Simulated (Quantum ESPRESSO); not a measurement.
**Effort and miss along a sweep of conv_thr: RbTe (Fm-3m, 2 atoms in the cell)**

```yaml
crystal:
  lattice:
    - [0.00000, 3.73798, 3.73798]
    - [3.73798, 0.00000, 3.73798]
    - [3.73798, 3.73798, 0.00000]
  atoms:
    - { symbol: Rb, position: [0.00000, 0.00000, 0.00000] }
    - { symbol: Te, position: [0.50000, 0.50000, 0.50000] }
```

Level of theory: LDA (PW92), PseudoDojo standard norm-conserving (LDA) pseudopotentials (plane waves; Quantum ESPRESSO).

Base settings: ecutwfc = 85 Ry; occupations = smearing; smearing = mp; degauss = 0.0073499 Ry; potentials = {Rb: Rb.upf, Te: Te.upf}; K_POINTS = automatic 6 6 6 0 0 0; conv_thr = 1e-10 Ry; mixing_beta = 0.7.

Misses are taken against the tightest run, 7.3e-14 Ry, which need not be fully converged itself. The energy is the free energy per atom.

The count of work is k-points × plane waves × bands × iterations; it is no time, and leaves out set-up, grids and terms that scale otherwise. Core times come from one kind of shared machine and are given to one figure; runs under 30 s give none.

The starting cell comes from a database of computed structures (which also holds hypothetical and non-ambient phases and stackings), without a prior relaxation at this level.

The runs (conv_thr): 0.0073 Ry | 0.00073 Ry | 7.3e-05 Ry | 7.3e-06 Ry | 7.3e-07 Ry | 7.3e-08 Ry | 7.3e-10 Ry | 1e-10 Ry | 7.3e-12 Ry | 7.3e-14 Ry.

Which is the coarsest setting among those run that, with all tighter ones, holds the energy within 2 meV/atom of the reference, and what does it save?

0.00073 Ry, off by 0.07 meV/atom; it needs 0.30 of the reference's count of work.

```tsv
conv_thr	energy less reference (meV/atom)	pressure less reference (GPa)	count of work / reference	core time / reference (rough)
0.0073 Ry	3.93	-2.06	0.20	–
0.00073 Ry	0.07	0.16	0.30	–
7.3e-05 Ry	0.07	0.16	0.30	–
7.3e-06 Ry	0.00	0.02	0.40	0.4
7.3e-07 Ry	0.00	0.00	0.50	0.6
7.3e-08 Ry	0.00	0.00	0.60	0.7
7.3e-10 Ry	0.00	0.00	0.70	0.8
1e-10 Ry	0.00	0.00	0.80	0.5
7.3e-12 Ry	0.00	0.00	0.80	0.9
7.3e-14 Ry	0.00	0.00	1.0	1
```
